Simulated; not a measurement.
Substrate model: Si(111) 1x1 surface, 6 top atoms, 3 bilayers, bottom bilayer H-capped and fixed, every top atom capped by H; cell 11.5 x 6.6 Å; two neighbouring H replaced by OH; about 9 Å thick over its heavy atoms, 18 atoms held. Computed with PBE-D3(BJ) (plane waves to 420 eV, PAW). Sampling: 1x2x1 k points. The slab states were run without spin polarisation. No spin-orbit coupling. Results hold for this slab, coverage and mesh. No zero-point or entropy terms are included.

Input file (HfCl4 placed on the surface):

Input for a build of the program from before 0.2:
```yaml
crystal:
  lattice:
    - [11.50073824, 0.0, 0.0]
    - [0.0, 6.63995432, 0.0]
    - [0.0, 0.0, 29.0]
  symmetry: { detect: false }
  atoms:
    - { symbol: Si, position: [0.000457235, 0.004641656, 0.327703876] }
    - { symbol: Si, position: [0.173673781, 0.496576001, 0.329744554] }
    - { symbol: Si, position: [0.167125213, 0.170511991, 0.30123126] }
    - { symbol: Si, position: [0.001249825, 0.669081158, 0.302436958] }
    - { symbol: Si, position: [0.16651143, 0.169275349, 0.220500197] }
    - { symbol: Si, position: [0.000198626, 0.668285315, 0.221281584] }
    - { symbol: Si, position: [-0.000313248, 0.335008802, 0.194043523] }
    - { symbol: Si, position: [0.166053508, 0.835233171, 0.193825434] }
    - { symbol: Si, position: [0.0, 0.333333618, 0.113304138] }
    - { symbol: Si, position: [0.166666692, 0.833334046, 0.113304138] }
    - { symbol: Si, position: [0.166666692, 0.500000428, 0.086320345] }
    - { symbol: Si, position: [0.0, 0.0, 0.086320345] }
    - { symbol: H, position: [0.166697125, 0.500256454, 0.034482759] }
    - { symbol: H, position: [0.000007826, 0.000256026, 0.034482759] }
    - { symbol: H, position: [0.00112495, 0.007410235, 0.379550685] }
    - { symbol: Si, position: [0.333850584, 0.003098625, 0.326619869] }
    - { symbol: Si, position: [0.492955904, 0.50465015, 0.336776884] }
    - { symbol: Si, position: [0.4992087, 0.178081531, 0.302380485] }
    - { symbol: Si, position: [0.335647809, 0.667910635, 0.3006557] }
    - { symbol: Si, position: [0.500252442, 0.16913339, 0.220964879] }
    - { symbol: Si, position: [0.333331538, 0.669001649, 0.219311971] }
    - { symbol: Si, position: [0.333578346, 0.333934087, 0.193825723] }
    - { symbol: Si, position: [0.500735398, 0.835379932, 0.193931853] }
    - { symbol: Si, position: [0.333333384, 0.333333618, 0.113304138] }
    - { symbol: Si, position: [0.500000077, 0.833334046, 0.113304138] }
    - { symbol: Si, position: [0.500000077, 0.500000428, 0.086320345] }
    - { symbol: Si, position: [0.333333384, 0.0, 0.086320345] }
    - { symbol: H, position: [0.500030509, 0.500256454, 0.034482759] }
    - { symbol: H, position: [0.33334121, 0.000256026, 0.034482759] }
    - { symbol: H, position: [0.330311127, 0.00676874, 0.378053502] }
    - { symbol: Si, position: [0.66482599, 0.006988666, 0.328625318] }
    - { symbol: Si, position: [0.83451101, 0.502038916, 0.327323004] }
    - { symbol: Si, position: [0.833235024, 0.169718802, 0.30178883] }
    - { symbol: Si, position: [0.662923052, 0.667797408, 0.304887848] }
    - { symbol: Si, position: [0.833275593, 0.168375989, 0.220982052] }
    - { symbol: Si, position: [0.666422428, 0.667846046, 0.221547595] }
    - { symbol: Si, position: [0.666774465, 0.334881078, 0.194102758] }
    - { symbol: Si, position: [0.833151598, 0.834027633, 0.194310664] }
    - { symbol: Si, position: [0.666666769, 0.333333618, 0.113304138] }
    - { symbol: Si, position: [0.833333461, 0.833334046, 0.113304138] }
    - { symbol: Si, position: [0.833333461, 0.500000428, 0.086320345] }
    - { symbol: Si, position: [0.666666769, 0.0, 0.086320345] }
    - { symbol: H, position: [0.833363894, 0.500256454, 0.034482759] }
    - { symbol: H, position: [0.666674594, 0.000256026, 0.034482759] }
    - { symbol: H, position: [0.667173556, 0.014848682, 0.379908747] }
    - { symbol: H, position: [0.842044229, 0.491735257, 0.378417733] }
    - { symbol: O, position: [0.460000677, 0.487656738, 0.394952946] }
    - { symbol: H, position: [0.372470852, 0.466294766, 0.398227307] }
    - { symbol: O, position: [0.217359369, 0.457365492, 0.385438143] }
    - { symbol: H, position: [0.171684527, 0.508937359, 0.410930981] }
    - { symbol: Hf, position: [0.525280764, 0.574818069, 0.472301944] }
    - { symbol: Cl, position: [0.422438826, 0.255388366, 0.48537171] }
    - { symbol: Cl, position: [0.360605006, 0.777625977, 0.46461552] }
    - { symbol: Cl, position: [0.709116848, 0.677123384, 0.442853292] }
    - { symbol: Cl, position: [0.569858337, 0.634679869, 0.548930251] }
basis:
  ecutwfc: 420
  ecutrho_ratio: 4
  xc_grid: 2
kpoints:
  mp_grid: { grid: [1, 2, 1], shift: [0.0, 0.5, 0.0] }
hamiltonian:
  xc: pbe
  dispersion: d3bj
  pseudopotentials: { kind: paw }
scf:
  n_bands: 124
  occupations: { method: fermi_dirac, width: 0.01 }
  lower_state_search: "off"
output:
  forces: true
efield:
  axis: 3
  dipole_correction: true
  ramp_position: 0.817
  ramp_width: 0.04
relax:
  f_tol: 0.03
  max_steps: 90
  adjacent_minimum: "off"
  escape_saddle: false
  constraints:
    - { sites: [8, 9, 10, 11, 12, 13, 23, 24, 25, 26, 27, 28, 38, 39, 40, 41, 42, 43] }
```

Output, shortened:

```
Relaxation: its limit of steps is 90 (relax.max_steps)
WARN dft: RAYON_NUM_THREADS=8 ignored (pool sized by the plan → 8); use --threads N
Pseudopotential: Si, paw, valence charge 4
Pseudopotential: H, paw, valence charge 1
Pseudopotential: O, paw, valence charge 6
Pseudopotential: Hf, paw, valence charge 26
Pseudopotential: Cl, paw, valence charge 7
Basis set: ecut = 420 eV, 43233 PW (Γ), exchange–correlation on 160×90×400 points (8 copies of the dense FFT grid, shifted against one another)
Bands: 124, of which v1, the nominal top of the filled ones, is band 111 counted from 1 (110 counted from 0)
Symmetry: 1 space group operations
k-points: 1 of 2 (time reversal used)
Initial density: superposition of atomic densities (neutral atoms: chi_scale 0, normalization atom), corrected by the library's trained network
Initial wavefunctions: pseudopotential atomic-orbital guess
Eigensolver: davidson
Functional: x = pbe(κ = 0.804, μ = 0.219515), c = pbe(β = 0.066725)
SCF iter   1: F=—  HF=-44270.844060 eV  |F-HF|=—  |Δ(HF+E_count)|=         —  Δρ=2.27e-3  dr2=6.89e-1  ethr=1.77e-3  p=-0.507 e·Å  D=-4.15e-2 V/Å  ΔV_dip=1.20 eV  dr2_dipole=4.03e-3  ⟨swp⟩=8.0  Hψ=670  notcnv=0
SCF iter   2: F=—  HF=-44270.745721 eV  |F-HF|=—  |Δ(HF+E_count)|=   9.83e-2  Δρ=1.09e-3  dr2=3.38e-2  ethr=3.10e-4  p=-0.499 e·Å  D=-4.08e-2 V/Å  ΔV_dip=1.18 eV  dr2_dipole=1.36e-3  ⟨swp⟩=4.0  Hψ=198  notcnv=0  defer=7
SCF iter   3: F=—  HF=-44270.747889 eV  |F-HF|=—  |Δ(HF+E_count)|=   2.17e-3  Δρ=5.91e-4  dr2=9.64e-3  ethr=1.52e-5  p=-0.540 e·Å  D=-4.41e-2 V/Å  ΔV_dip=1.28 eV  dr2_dipole=3.05e-4  ⟨swp⟩=4.0  Hψ=223  notcnv=0  defer=7
SCF iter   4: F=—  HF=-44270.749833 eV  |F-HF|=—  |Δ(HF+E_count)|=   1.94e-3  Δρ=3.76e-4  dr2=8.80e-3  ethr=4.34e-6  p=-0.513 e·Å  D=-4.19e-2 V/Å  ΔV_dip=1.21 eV  dr2_dipole=2.18e-3  ⟨swp⟩=4.0  Hψ=244  notcnv=0  defer=7
SCF iter   5: F=—  HF=-44270.749193 eV  |F-HF|=—  |Δ(HF+E_count)|=   6.40e-4  Δρ=2.08e-4  dr2=1.35e-3  ethr=3.96e-6  p=-0.533 e·Å  D=-4.35e-2 V/Å  ΔV_dip=1.26 eV  dr2_dipole=8.85e-5  ⟨swp⟩=3.0  Hψ=156  notcnv=0  defer=7
SCF iter   6: F=—  HF=-44270.749072 eV  |F-HF|=—  |Δ(HF+E_count)|=   1.21e-4  Δρ=4.35e-5  dr2=1.55e-4  ethr=6.09e-7  p=-0.537 e·Å  D=-4.39e-2 V/Å  ΔV_dip=1.27 eV  dr2_dipole=2.64e-5  ⟨swp⟩=2.0  Hψ=229  notcnv=0  defer=7
SCF 1 converged in 7 iterations: F = -44270.749069 eV  dr2 = 1.07e-5
relax step   1: F+E_penalty+E_count = -44270.74906945 eV  Δ(F+E_penalty+E_count) = +0.000e0 eV  max|allowed force component| = 1.289e0 eV/Å  Δτ_max = 0.0000 Å  (7 SCF iters, accepted)
Initial density: handed on by an earlier stage of this run
Initial wavefunctions: those handed on with the density
SCF iter   1: F=—  HF=-44271.327131 eV  |F-HF|=—  |Δ(HF+E_count)|=         —  Δρ=5.28e-3  dr2=5.60e-1  ethr=2.43e-4  p=-0.540 e·Å  D=-4.42e-2 V/Å  ΔV_dip=1.28 eV  dr2_dipole=3.06e-4  ⟨swp⟩=2.0  Hψ=517  notcnv=0  defer=9
[...]
relax step   2: F+E_penalty+E_count = -44271.19325891 eV  Δ(F+E_penalty+E_count) = -4.442e-1 eV  max|allowed force component| = 6.795e-1 eV/Å  Δτ_max = 0.1945 Å  (6 SCF iters, accepted)
relax step   3: F+E_penalty+E_count = -44271.31187000 eV  Δ(F+E_penalty+E_count) = -1.186e-1 eV  max|allowed force component| = 3.985e-1 eV/Å  Δτ_max = 0.1947 Å  (7 SCF iters, accepted)
relax step   4: F+E_penalty+E_count = -44271.37617865 eV  Δ(F+E_penalty+E_count) = -6.431e-2 eV  max|allowed force component| = 4.477e-1 eV/Å  Δτ_max = 0.1908 Å  (6 SCF iters, accepted)
relax step   5: F+E_penalty+E_count = -44271.41622258 eV  Δ(F+E_penalty+E_count) = -4.004e-2 eV  max|allowed force component| = 7.810e-1 eV/Å  Δτ_max = 0.1932 Å  (6 SCF iters, accepted)
relax step   6: F+E_penalty+E_count = -44271.44292854 eV  Δ(F+E_penalty+E_count) = -2.671e-2 eV  max|allowed force component| = 1.103e0 eV/Å  Δτ_max = 0.1911 Å  (5 SCF iters, accepted)
relax step   7: F+E_penalty+E_count = -44271.48495918 eV  Δ(F+E_penalty+E_count) = -4.203e-2 eV  max|allowed force component| = 5.679e-1 eV/Å  Δτ_max = 0.0885 Å  (5 SCF iters, accepted)
relax step   8: F+E_penalty+E_count = -44271.50849978 eV  Δ(F+E_penalty+E_count) = -2.354e-2 eV  max|allowed force component| = 1.018e-1 eV/Å  Δτ_max = 0.2000 Å  (6 SCF iters, accepted)
relax step   9: F+E_penalty+E_count = -44271.51005159 eV  Δ(F+E_penalty+E_count) = -1.552e-3 eV  max|allowed force component| = 1.107e-1 eV/Å  Δτ_max = 0.1107 Å  (9 SCF iters, accepted)
relax step  10: F+E_penalty+E_count = -44271.51556610 eV  Δ(F+E_penalty+E_count) = -5.515e-3 eV  max|allowed force component| = 6.287e-2 eV/Å  Δτ_max = 0.0825 Å  (8 SCF iters, accepted)
relax step  11: F+E_penalty+E_count = -44271.51857096 eV  Δ(F+E_penalty+E_count) = -3.005e-3 eV  max|allowed force component| = 4.833e-2 eV/Å  Δτ_max = 0.1074 Å  (7 SCF iters, accepted)
relax step  12: F+E_penalty+E_count = -44271.52056447 eV  Δ(F+E_penalty+E_count) = -1.994e-3 eV  max|allowed force component| = 4.093e-2 eV/Å  Δτ_max = 0.0842 Å  (8 SCF iters, accepted)
relax step  13: F+E_penalty+E_count = -44271.52202180 eV  Δ(F+E_penalty+E_count) = -1.457e-3 eV  max|allowed force component| = 9.039e-2 eV/Å  Δτ_max = 0.1827 Å  (7 SCF iters, accepted)
relax step  14: F+E_penalty+E_count = -44271.52341249 eV  Δ(F+E_penalty+E_count) = -1.391e-3 eV  max|allowed force component| = 7.619e-2 eV/Å  Δτ_max = 0.0238 Å  (4 SCF iters, accepted)
relax step  15: F+E_penalty+E_count = -44271.52524979 eV  Δ(F+E_penalty+E_count) = -1.837e-3 eV  max|allowed force component| = 1.468e-2 eV/Å  Δτ_max = 0.0393 Å  (5 SCF iters, accepted)
relax step  16: F+E_penalty+E_count = -44271.52525082 eV  Δ(F+E_penalty+E_count) = -1.030e-6 eV  max|allowed force component| = 1.473e-2 eV/Å  Δτ_max = 0.0000 Å  (4 SCF iters, accepted)
relax step  17: F+E_penalty+E_count = -44271.52605737 eV  Δ(F+E_penalty+E_count) = -8.065e-4 eV  max|allowed force component| = 4.044e-2 eV/Å  Δτ_max = 0.0990 Å  (8 SCF iters, accepted)
relax step  18: F+E_penalty+E_count = -44271.52613471 eV  Δ(F+E_penalty+E_count) = -7.735e-5 eV  max|allowed force component| = 5.379e-2 eV/Å  Δτ_max = 0.0538 Å  (6 SCF iters, accepted)
relax step  19: F+E_penalty+E_count = -44271.52635560 eV  Δ(F+E_penalty+E_count) = -2.209e-4 eV  max|allowed force component| = 3.958e-2 eV/Å  Δτ_max = 0.0090 Å  (4 SCF iters, accepted)
relax step  20: F+E_penalty+E_count = -44271.52634618 eV  Δ(F+E_penalty+E_count) = +9.418e-6 eV  max|allowed force component| = 3.252e-2 eV/Å  Δτ_max = 0.0079 Å  (6 SCF iters, rejected (line search))
relax step  21: F+E_penalty+E_count = -44271.52635615 eV  Δ(F+E_penalty+E_count) = -5.482e-7 eV  max|allowed force component| = 3.987e-2 eV/Å  Δτ_max = 0.0000 Å  (6 SCF iters, accepted)
relax step  22: F+E_penalty+E_count = -44271.52634518 eV  Δ(F+E_penalty+E_count) = +1.096e-5 eV  max|allowed force component| = 3.233e-2 eV/Å  Δτ_max = 0.0081 Å  (6 SCF iters, rejected (line search))
relax step  23: F+E_penalty+E_count = -44271.52644341 eV  Δ(F+E_penalty+E_count) = -8.726e-5 eV  max|allowed force component| = 7.906e-3 eV/Å  Δτ_max = 0.0039 Å  (6 SCF iters, accepted)
[...]
  atom  49  O     -0.00230376     0.00790566    -0.00082233
  atom  50  H      0.00138979    -0.00666974    -0.00063867
  atom  51  Hf    -0.00043703     0.00031555    -0.00214362
  atom  52  Cl     0.00022120    -0.00063314    -0.00083740
  atom  53  Cl    -0.00075567    -0.00045896     0.00137475
  atom  54  Cl     0.00066208     0.00051291    -0.00173027
  atom  55  Cl    -0.00047416    -0.00021812     0.00011019
  max |Σ_I F_I| component: 3.79e-5 eV/Å
--- Relaxed structure (23 steps of the walk, 21 accepted, 0 SCFs on fresh bases) ---
  atoms:
    - { symbol: Si, position: [0.000376, 0.005486, 0.327995] }
    - { symbol: Si, position: [0.172015, 0.503737, 0.325774] }
[... 39 such lines left out]
    - { symbol: Si, position: [0.666667, 0.0, 0.086320345] }
    - { symbol: H, position: [0.833364, 0.500256454, 0.034482759] }
    - { symbol: H, position: [0.666675, 0.000256026, 0.034482759] }
    - { symbol: H, position: [0.669397, 0.027890, 0.380855] }
    - { symbol: H, position: [0.844920, 0.487892, 0.380636] }
    - { symbol: O, position: [0.448745, 0.507481, 0.385384] }
    - { symbol: H, position: [0.362202, 0.493390, 0.386292] }
    - { symbol: O, position: [0.202920, 0.480267, 0.382799] }
    - { symbol: H, position: [0.186703, 0.588824, 0.404472] }
    - { symbol: Hf, position: [0.503080, 0.503088, 0.462502] }
    - { symbol: Cl, position: [0.494941, 0.152931, 0.454565] }
    - { symbol: Cl, position: [0.323426, 0.675524, 0.470251] }
    - { symbol: Cl, position: [0.670845, 0.658154, 0.432921] }
    - { symbol: Cl, position: [0.555667, 0.519341, 0.539799] }
```
